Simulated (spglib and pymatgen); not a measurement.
# K(MoS)$_{3}$: one structure

This cell was written in a non-standard basis with a shifted origin.

```cif
data_K2Mo6S6
_chemical_formula_sum 'K2 Mo6 S6'
_space_group_name_H-M_alt 'P 1'
_space_group_IT_number 1
_cell_length_a 17.20553
_cell_length_b 10.58463
_cell_length_c 10.58463
_cell_angle_alpha 103.399
_cell_angle_beta 130.370
_cell_angle_gamma 29.799
loop_
_space_group_symop_operation_xyz
  'x, y, z'
loop_
_atom_site_label
_atom_site_type_symbol
_atom_site_fract_x
_atom_site_fract_y
_atom_site_fract_z
_atom_site_occupancy
K1 K 0.20842 0.75795 0.39478 1
K2 K 0.70842 0.59128 0.56145 1
Mo1 Mo 0.58226 0.19947 0.07941 1
Mo2 Mo 0.02836 0.43344 0.39935 1
Mo3 Mo 0.33458 0.14976 0.87681 1
Mo4 Mo 0.40220 0.20829 0.75065 1
Mo5 Mo 0.88849 0.91579 0.55687 1
Mo6 Mo 0.51464 0.14093 0.20557 1
S1 S 0.06814 0.52372 0.26929 1
S2 S 0.84871 0.82551 0.68693 1
S3 S 0.80432 0.51018 0.04665 1
S4 S 0.94460 0.41107 0.50547 1
S5 S 0.97224 0.93815 0.45075 1
S6 S 0.11252 0.83905 0.90957 1
```

### Question
Find the space group, the conventional cell and the occupied Wyckoff positions.

### Answer
Hexagonal, point group 6/m, Pearson symbol hP14; the primitive cell holds 14 atoms. Sites, in one of the equivalent choices of origin:

Space group P6₃/m (No. 176); a = 9.592 Å, b = 9.592 Å, c = 4.476 Å, α = 90.00°, β = 90.00°, γ = 120.00°

```tsv
atom	site	symmetry	x	y	z
K	2d	-6..	0.6667	0.3333	0.2500
Mo	6h	m..	0.0225	0.1712	0.2500
S	6h	m..	0.3185	0.2774	0.2500
```

Coordinates from mp-1103996 of the Materials Project (computed, not measured). Worked out with spglib and pymatgen to 0.01 Å.
